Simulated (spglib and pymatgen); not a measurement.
Simulated powder pattern, Co Kα, λ = 1.79026 Å (kinematic, ideal powder, no thermal factors, no anomalous dispersion; the 14 strongest lines at most, above 1 %, up to 2θ = 90°):

| 2θ (°) | I/Imax (%) |
|---|---|
| 11.05 | 1.6 |
| 29.11 | 14 |
| 33.74 | 100 |
| 48.46 | 74 |
| 57.54 | 7.0 |
| 60.35 | 6.5 |
| 60.35 | 13 |
| 60.37 | 6.5 |
| 70.96 | 12 |
| 78.47 | 1.7 |
| 78.48 | 1.2 |
| 80.92 | 12 |
| 80.93 | 23 |

**Question.** Which structure gives this pattern?
A. SrSe2O5, P-1 (No. 2), a = 6.9281 Å, b = 6.9795 Å, c = 10.8999 Å, α = 85.08°, β = 81.38°, γ = 79.63°
B. SrEu4Se5, C2/m (No. 12), a = 14.4678 Å, b = 4.3620 Å, c = 10.6826 Å, α = γ = 90.00°, β = 119.49°
C. SrEuS2, R-3m, hexagonal axes (No. 166), a = b = 4.2250 Å, c = 20.7204 Å, α = β = 90.00°, γ = 120.00°
D. Sr4SeS3, C2/m (No. 12), a = 14.3184 Å, b = 4.3170 Å, c = 7.4816 Å, α = γ = 90.00°, β = 100.04°

**Answer.** B, SrEu4Se5, C2/m (No. 12), a = 14.4678 Å, b = 4.3620 Å, c = 10.6826 Å, α = γ = 90.00°, β = 119.49°

Other candidates: SrEuS2, DFT-relaxed, Materials Project mp-1218296; Sr4SeS3, DFT-relaxed, Materials Project mp-1218371; SrSe2O5, DFT-relaxed, Materials Project mp-28346.

Structure: Materials Project mp-1218290, relaxed with DFT. Worked out with spglib and pymatgen to 0.01 Å.
